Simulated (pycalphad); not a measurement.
All values are pycalphad results on the COST 507 light-alloy database (1999) (1 atm), not direct measurements. The database dates from 1999; later assessments differ in places, in temperatures and in the compounds included. Diffusion is slow at the low end, where real alloys seldom reach equilibrium.

Question: How does the equilibrium phase assembly of Zn-1.777Al (wt.%) change on cooling from 850 K to 310 K?

Answer: 
```csv
T (K),phases above,phases below
677.6,liquid,hcp (Zn) + liquid
654.0,hcp (Zn) + liquid,fcc + hcp (Zn)
```
Changes were sought between steps of 20 K, so a narrower field can be missed.
